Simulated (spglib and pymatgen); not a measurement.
Simulated powder pattern, Fe Kα, λ = 1.93735 Å (kinematic, ideal powder, no thermal factors, no anomalous dispersion; the 14 strongest lines at most, above 1 %, up to 2θ = 90°):

```
2θ (°)  I/Imax (%)
------  ----------
30.58           17
36.00           73
38.73          100
42.36           45
44.15           36
47.40           14
52.18           16
57.93           22
58.91           15
67.97           20
70.43           20
76.22           24
77.22           20
79.83           15
```

Task: To which candidate does the pattern belong?
A. Ti2MnFeO6, P1 (No. 1), a = 5.1548 Å, b = 5.1610 Å, c = 5.6187 Å, α = 90.84°, β = 116.48°, γ = 119.64°
B. Mn3V6(FeO6)4, P-1 (No. 2), a = 6.7885 Å, b = 8.3098 Å, c = 10.0113 Å, α = 105.88°, β = 105.48°, γ = 102.77°
C. Mn2FeSbO6, R3, hexagonal axes (No. 146), a = b = 5.2494 Å, c = 14.5244 Å, α = β = 90.00°, γ = 120.00°
D. YMnFeO5, Pbam (No. 55), a = 7.3472 Å, b = 8.6387 Å, c = 5.8076 Å, α = β = γ = 90.00°

Result: D, YMnFeO5, Pbam (No. 55), a = 7.3472 Å, b = 8.6387 Å, c = 5.8076 Å, α = β = γ = 90.00°

Other candidates: Mn3V6(FeO6)4, DFT-relaxed, Materials Project mp-559387; Mn2FeSbO6, DFT-relaxed, Materials Project mp-1221899; Ti2MnFeO6, DFT-relaxed, Materials Project mp-1217127.

Structure: Materials Project mp-1207651, relaxed with DFT. Worked out with spglib and pymatgen to 0.01 Å.
